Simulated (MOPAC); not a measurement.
MOPAC input (PM6):

```
PM6 PRECISE GNORM=0.05 LET XYZ CHARGE=-1 GEO-OK AUX(PRECISION=9) THREADS=1
C4H5O2

C     1.93167300 1   -0.23326600 1    0.04954200 1
C     0.62367000 1   -0.46997200 1   -0.30476800 1
O     0.14385400 1   -1.35576800 1   -1.08410700 1
C    -0.40748200 1    0.47185200 1    0.33305900 1
O    -0.16589300 1    1.38616200 1    1.10608100 1
C    -1.84424900 1    0.18758000 1   -0.07585200 1
H     2.72525600 1   -0.85110800 1   -0.35437400 1
H     2.17803900 1    0.56792400 1    0.73121700 1
H    -1.93564500 1    0.24877400 1   -1.16158200 1
H    -2.10172200 1   -0.84158200 1    0.17996400 1
H    -2.51129100 1    0.89568500 1    0.41709200 1
```

From the output:

```
                                                       MOPAC v23.2.5 Linux

          FINAL HEAT OF FORMATION =       -101.22311 KCAL/MOL =    -423.51749 KJ/MOL

          COSMO AREA              =        120.62 SQUARE ANGSTROMS
          COSMO VOLUME            =        107.78 CUBIC ANGSTROMS

          GRADIENT NORM           =          0.03578          =       0.01079 PER ATOM
          IONIZATION POTENTIAL    =          3.494571 EV
          HOMO LUMO ENERGIES (EV) =         -3.495  4.881
          NO. OF FILLED LEVELS    =         17
          MOLECULAR WEIGHT        =         85.0823         POINT GROUP:  Cs

          MOLECULAR DIMENSIONS (Angstroms)

            Atom       Atom       Distance
            H    11    H     7     5.60531
            O     5    O     3     3.19606
            H    10    H     9     1.74197

          SCF CALCULATIONS        =         32

   ATOM   CHEMICAL          X               Y               Z
  NUMBER   SYMBOL      (ANGSTROMS)     (ANGSTROMS)     (ANGSTROMS)

     1       C          1.93542237  *  -0.24669364  *   0.03906930  *
     2       C          0.64071273  *  -0.47291790  *  -0.30499031  *
     3       O          0.14372193  *  -1.33669106  *  -1.06864751  *
     4       C         -0.41787979  *   0.47608984  *   0.33519957  *
     5       O         -0.17615484  *   1.38721597  *   1.10566103  *
     6       C         -1.84803727  *   0.19376785  *  -0.07129086  *
     7       H          2.72483001  *  -0.84615527  *  -0.35037227  *
     8       H          2.23120381  *   0.52917294  *   0.70630689  *
     9       H         -1.92930502  *   0.24804360  *  -1.16478220  *
    10       H         -2.09587324  *  -0.84560908  *   0.18082271  *
    11       H         -2.55761154  *   0.87456729  *   0.39420628  *

                             CARTESIAN COORDINATES

   1    C        1.935422367    -0.246693641     0.039069303
   2    C        0.640712731    -0.472917900    -0.304990311
   3    O        0.143721927    -1.336691055    -1.068647506
   4    C       -0.417879789     0.476089838     0.335199575
   5    O       -0.176154836     1.387215973     1.105661031
   6    C       -1.848037269     0.193767852    -0.071290855
   7    H        2.724830015    -0.846155266    -0.350372272
   8    H        2.231203807     0.529172941     0.706306892
   9    H       -1.929305018     0.248043603    -1.164782203
  10    H       -2.095873241    -0.845609081     0.180822713
  11    H       -2.557611537     0.874567290     0.394206277

           Empirical Formula: C4 H5 O2  =    11 atoms

      MOLECULAR POINT GROUP   :   Cs

                  EIGENVALUES
 -26.83393 -24.62939 -21.92449 -20.38853 -16.58265 -13.25679 -11.65139 -11.23676
 -10.75756  -9.53387  -9.00015  -8.98251  -8.26889  -7.83885  -6.40194  -4.32962
  -3.49457   4.88055   7.19909   7.64159   8.42058   9.10920   9.41490   9.71790
  10.24417  10.53782  10.95467  11.76707  12.32379

              NET ATOMIC CHARGES AND DIPOLE CONTRIBUTIONS

  ATOM NO.   TYPE          CHARGE      No. of ELECS.   s-Pop       p-Pop
    1          C          -0.775655        4.7757     1.10110     3.67456
    2          C           0.442513        3.5575     1.07240     2.48508
    3          O          -0.764858        6.7649     1.86328     4.90158
    4          C           0.461869        3.5381     1.18534     2.35279
    5          O          -0.573714        6.5737     1.85008     4.72363
    6          C          -0.626057        4.6261     1.10253     3.52352
    7          H           0.156195        0.8438     0.84380
    8          H           0.159894        0.8401     0.84011
    9          H           0.184745        0.8153     0.81526
   10          H           0.184744        0.8153     0.81526
   11          H           0.150324        0.8497     0.84968
 DIPOLE           X         Y         Z       TOTAL
 POINT-CHG.    -2.833     1.358     0.753     3.231
 HYBRID        -0.504     0.191     0.093     0.547
 SUM           -3.338     1.549     0.846     3.775

          ATOMIC ORBITAL ELECTRON POPULATIONS

     Atom    s        px        py        pz
    1  C   1.10110   1.07632   1.27139   1.32685
    2  C   1.07240   0.87303   0.80469   0.80736
    3  O   1.86328   1.79389   1.54154   1.56615
    4  C   1.18534   0.90021   0.76402   0.68857
    5  O   1.85008   1.87585   1.42110   1.42668
    6  C   1.10253   1.14497   1.18497   1.19358
    7  H   0.84380
    8  H   0.84011
    9  H   0.81526
   10  H   0.81526
   11  H   0.84968

 **********************
 *                    *
 * JOB ENDED NORMALLY *
 *                    *
 **********************

 == MOPAC DONE ==
```

The dipole moment of an ion depends on the origin.

The geometry given is a B3LYP-D3(BJ)/def2-TZVP minimum.
